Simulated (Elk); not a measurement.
## A self-consistent single point of BPt (P1, 2 atoms in the cell) with Elk

Method of the run: PBE, all-electron FP-LAPW, Elk's shipped species files, APW+lo basis with extra local orbitals in Elk.

This input was run:

```
tasks
  0

xctype
  20

rgkmax
  7.5

gmaxvr
  14.0

nxlo
  2

lorbcnd
  .true.

rmtscf
  0.88

lmaxi
  3

stype
  3

swidth
  0.00499791

avec
    0.0000000000    4.3764620854    4.3764620854
    4.3764620854    0.0000000000    4.3764620854
    4.3764620854    4.3764620854    0.0000000000

atoms
  2   : nspecies
  'B.in'   : spfname
  1   : natoms; atposl, bfcmt below
  0.0049480000  0.0029040000  -0.0084320000    0.0 0.0 0.0
  'Pt.in'   : spfname
  1   : natoms; atposl, bfcmt below
  0.4950520000  0.4970960000  0.5084320000    0.0 0.0 0.0

ngridk
  6 6 6
```

Output (repeated stretches shortened):

```
│ Elk code version 10.2.4 │

All units are atomic (Hartree, Bohr, etc.)

│ Ground-state run starting from atomic densities │

Lattice vectors :
   0.000000000       4.376462085       4.376462085
   4.376462085       0.000000000       4.376462085
   4.376462085       4.376462085       0.000000000

Unit cell volume      :    167.6484362
Brillouin zone volume :    1.479585608

Muffin-tin inner radius fraction :   0.1000000000E-01

Nuclei treated as point charges

Species :    1 (B)
 parameters loaded from : B.in
 name : boron
 nuclear charge    :   -5.000000000
 electronic charge :    5.000000000
 atomic mass :    19707.24741
 muffin-tin radius :    1.584000000
 number of radial points in muffin-tin :    297
 atomic positions (lattice), magnetic fields (Cartesian) :
   1 :   0.00000000  0.00000000  0.00000000    0.00000000  0.00000000  0.00000000

Species :    2 (Pt)
 parameters loaded from : Pt.in
 name : platinum
 nuclear charge    :   -78.00000000
 electronic charge :    78.00000000
 atomic mass :    355605.4398
 muffin-tin radius :    2.464000000
 number of radial points in muffin-tin :    697
 atomic positions (lattice), magnetic fields (Cartesian) :
   1 :   0.49010400  0.49419200  0.51686400    0.00000000  0.00000000  0.00000000

Total number of atoms per unit cell :    2

Spin treatment :
 spin-unpolarised

Number of Bravais lattice symmetries :   48
Number of crystal symmetries         :    1
Crystal has no inversion symmetry
Complex Hermitian eigensolver will be used

k-point grid :      6     6     6
k-point offset :    0.000000000       0.000000000       0.000000000
k-point set is reduced with full crystal symmetry group
Total number of k-points :      216

Muffin-tin radius times maximum |G+k| :    7.500000000
 using average radius
Maximum |G+k| for APW functions       :    3.705533597
Maximum (1/2)|G+k|²                   :    6.865489619
Maximum |G| for potential and density :    14.00000000
 potential will be trimmed for |G| > 2 gkmax
Constant for pseudocharge density :    9
Radial integration step length :    4

G-vector grid sizes :     28    28    28
Number of G-vectors :     7799

Maximum angular momentum used for
 APW functions                      :    8
 outer part of muffin-tin           :    6
 inner part of muffin-tin           :    3

Total nuclear charge    :   -83.00000000
Total core charge       :    50.00000000
Total valence charge    :    33.00000000
Total excess charge     :    0.000000000
Total electronic charge :    83.00000000

Effective Wigner radius, rₛ :   0.7841712849

Number of empty states         :    8
Total number of valence states :   25
Total number of core states    :   50

Conduction state local-orbitals added automatically
Total number of local-orbitals :  165

Exchange-correlation functional :     20     0     0
 Perdew-Burke-Ernzerhof, Phys. Rev. Lett. 77, 3865 (1996)
 gradient requirement :    1
 generalised gradient approximation (GGA)

Smearing type :    3
 Fermi-Dirac
Smearing width :   0.4997910000E-02
Effective electronic temperature (K) :    1578.215154

Mixing type :    3
 Broyden mixing, J. Phys. A: Math. Gen. 17, L317 (1984)

Kohn-Sham potential initialised from atomic data

│ Self-consistent loop started │
│ Loop number : 1 │
 total energy                :     -18447.1009331
│ Loop number : 2 │
 total energy                :     -18448.4874676
RMS change in Kohn-Sham potential (target) :    3.307892100     (  0.1000000000E-05)
Absolute change in total energy (target)   :    1.386534437     (  0.1000000000E-03)
│ Loop number : 3 │
 total energy                :     -18445.7894755
RMS change in Kohn-Sham potential (target) :    3.192440594     (  0.1000000000E-05)
Absolute change in total energy (target)   :    2.351358427     (  0.1000000000E-03)
│ Loop number : 4 │
 total energy                :     -18457.1787851
RMS change in Kohn-Sham potential (target) :    1.410393697     (  0.1000000000E-05)
Absolute change in total energy (target)   :    10.80146997     (  0.1000000000E-03)
│ Loop number : 5 │
 total energy                :     -18465.2298537
RMS change in Kohn-Sham potential (target) :   0.4254039413     (  0.1000000000E-05)
Absolute change in total energy (target)   :    10.75143612     (  0.1000000000E-03)
│ Loop number : 6 │
 total energy                :     -18469.5061771
RMS change in Kohn-Sham potential (target) :   0.9786132245E-01 (  0.1000000000E-05)
Absolute change in total energy (target)   :    6.964182408     (  0.1000000000E-03)
│ Loop number : 7 │
 total energy                :     -18471.3283307
RMS change in Kohn-Sham potential (target) :   0.1021123166E-01 (  0.1000000000E-05)
Absolute change in total energy (target)   :    3.563199132     (  0.1000000000E-03)
│ Loop number : 8 │
 total energy                :     -18471.8057911
RMS change in Kohn-Sham potential (target) :   0.7530398945E-02 (  0.1000000000E-05)
Absolute change in total energy (target)   :    1.368260278     (  0.1000000000E-03)
│ Loop number : 9 │
 total energy                :     -18471.8203004
RMS change in Kohn-Sham potential (target) :   0.7248622502E-02 (  0.1000000000E-05)
Absolute change in total energy (target)   :   0.3565743438     (  0.1000000000E-03)
│ Loop number : 10 │
 total energy                :     -18471.6868868
RMS change in Kohn-Sham potential (target) :   0.2844610831E-03 (  0.1000000000E-05)
Absolute change in total energy (target)   :   0.4427006068E-01 (  0.1000000000E-03)
│ Loop number : 11 │
 total energy                :     -18471.6814248
RMS change in Kohn-Sham potential (target) :   0.3311186471E-03 (  0.1000000000E-05)
Absolute change in total energy (target)   :   0.1652947011E-01 (  0.1000000000E-03)
│ Loop number : 12 │
 total energy                :     -18471.6842401
RMS change in Kohn-Sham potential (target) :   0.7415048158E-04 (  0.1000000000E-05)
Absolute change in total energy (target)   :   0.1317055794E-02 (  0.1000000000E-03)
│ Loop number : 13 │
 total energy                :     -18471.6853361
RMS change in Kohn-Sham potential (target) :   0.5796423834E-05 (  0.1000000000E-05)
Absolute change in total energy (target)   :   0.7667034297E-03 (  0.1000000000E-03)
│ Loop number : 14 │
 total energy                :     -18471.6854847
RMS change in Kohn-Sham potential (target) :   0.2736023396E-05 (  0.1000000000E-05)
Absolute change in total energy (target)   :   0.3402532238E-03 (  0.1000000000E-03)
│ Loop number : 15 │
 total energy                :     -18471.6854464
RMS change in Kohn-Sham potential (target) :   0.1223222278E-05 (  0.1000000000E-05)
Absolute change in total energy (target)   :   0.4683232692E-04 (  0.1000000000E-03)
│ Loop number : 16 │
 total energy                :     -18471.6854222
RMS change in Kohn-Sham potential (target) :   0.3421105152E-06 (  0.1000000000E-05)
Absolute change in total energy (target)   :   0.1256130781E-04 (  0.1000000000E-03)
Convergence targets achieved

│ Loop number : 17 │

Energies :
 Fermi                       :     0.387734840175
 sum of eigenvalues          :     -11343.3227200
 electron kinetic            :      21134.0284159
 core electron kinetic       :      20307.5833780
 Coulomb                     :     -39244.2823967
 Coulomb potential           :     -32004.6002410
 nuclear-nuclear             :     -1374.86704103
 electron-nuclear            :     -43734.2304703
 Hartree                     :      5864.81511462
 Madelung                    :     -23241.9822762
 xc potential                :     -472.750894871
 exchange                    :     -356.486880276
 correlation                 :     -4.94244864581
 electron entropic           :    -0.210213154028E-02
 total energy                :     -18471.6854118

Density of states at Fermi energy :    27.73670938
 (states/Hartree/unit cell)

Estimated indirect band gap :   0.3594370273E-02
 from k-point     78 to k-point    134
Estimated direct band gap   :   0.5901180463E-02
 at k-point    134

Charges :
 core                        :    50.00000000
 valence                     :    33.00000000
 interstitial                :    3.304543918
 muffin-tins (core leakage)
  species :    1 (B)
   atom    1                 :    3.290127640     (  0.2909939403E-03)
  species :    2 (Pt)
   atom    1                 :    76.40532844     (  0.9108094204E-03)
 total in muffin-tins        :    79.69545608
 total calculated charge     :    82.99358567
 total charge                :    83.00000000
 error                       :   0.6414333278E-02

│ Self-consistent loop stopped │
```

The run converged in 17 iterations. The count includes the last loop, which Elk runs after its targets are met.

The starting cell was generated: these elements placed on a structure prototype, without a prior relaxation; it need not be a known phase or ordering of this composition. Its atoms were displaced at random. Spin-orbit coupling is off. Spin polarisation is off. Values depend on the basis (sphere radii, cutoffs, local orbitals), which need not be converged. The log's line on a gap gives a spacing of levels on this mesh, which the program prints for metals too.

Cost on one core of a shared machine: roughly 4 min.
